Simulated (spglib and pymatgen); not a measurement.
## CeCu2Si: one structure

Data:

```
CeCu2Si
1.0
    1.99049    -8.70157     0.00000
    1.99049     8.70157     0.00000
    0.00000     0.00000     4.07834
Ce Si Cu
2 2 4
Direct
  0.61014   0.38986   0.25000
  0.38986   0.61014   0.75000
  0.82592   0.17408   0.25000
  0.17408   0.82592   0.75000
  0.96243   0.03757   0.25000
  0.03757   0.96243   0.75000
  0.24930   0.75070   0.25000
  0.75070   0.24930   0.75000
```

### Question
Reduce this cell to its standard setting and name the space group.

### Answer
Orthorhombic, point group mmm, Pearson symbol oS16; the primitive cell holds 8 atoms. Sites, in one of the equivalent choices of origin:

Space group Cmcm (No. 63); a = 3.9810 Å, b = 17.4031 Å, c = 4.0783 Å, α = β = γ = 90.00°

```tsv
atom	site	symmetry	x	y	z
Ce	4c	m2m	0.0000	0.3899	0.2500
Si	4c	m2m	0.0000	0.1741	0.2500
Cu	4c	m2m	0.0000	0.0376	0.2500
Cu	4c	m2m	0.0000	0.2493	0.7500
```

Coordinates from mp-1213794 of the Materials Project (computed, not measured). (spglib and pymatgen; tolerance 0.01 Å.)
